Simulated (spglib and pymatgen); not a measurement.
Total pair distribution g(r) of the ideal crystal, all pairs weighted alike, broadened by a Gaussian of σ = 0.08 Å:

(r (Å), g(r)): (2.3, 0.00); (2.4, 0.01); (2.5, 0.15); (2.6, 0.79); (2.7, 2.50); (2.8, 5.45); (2.9, 3.40); (3.0, 0.68); (3.1, 0.73); (3.2, 1.30); (3.3, 1.88); (3.4, 2.04); (3.5, 1.89); (3.6, 0.91); (3.7, 0.11); (3.8, 0.00); (3.9, 0.00); (4.0, 0.00); (4.1, 0.00); (4.2, 0.00); (4.3, 0.00); (4.4, 0.04); (4.5, 0.77); (4.6, 3.28); (4.7, 3.41); (4.8, 0.91); (4.9, 0.33); (5.0, 0.39); (5.1, 0.30); (5.2, 1.28); (5.3, 2.85); (5.4, 2.07); (5.5, 0.39); (5.6, 0.02); (5.7, 0.01); (5.8, 0.20); (5.9, 1.06); (6.0, 1.73)

Which structure gives this pair distribution?
A. Hf2Ge, I4/mcm (No. 140), a = b = 6.5805 Å, c = 5.2930 Å, α = β = γ = 90.00°
B. Hf5Ge3, P6₃/mcm (No. 193), a = b = 7.9417 Å, c = 5.5263 Å, α = β = 90.00°, γ = 120.00°
C. Hf3Si2, P4/mbm (No. 127), a = b = 6.9898 Å, c = 3.6633 Å, α = β = γ = 90.00°
D. HfSi, Pnma (No. 62), a = 6.8624 Å, b = 3.7682 Å, c = 5.2234 Å, α = β = γ = 90.00°

A, Hf2Ge, I4/mcm (No. 140), a = b = 6.5805 Å, c = 5.2930 Å, α = β = γ = 90.00°

Other candidates: Hf3Si2, DFT-relaxed, Materials Project mp-2105; Hf5Ge3, DFT-relaxed, Materials Project mp-1739; HfSi, DFT-relaxed, Materials Project mp-1042.

The structure is the DFT-relaxed one (GGA, GGA+U or r2SCAN) of Materials Project entry mp-9939. By spglib and pymatgen, symprec 0.01 Å.
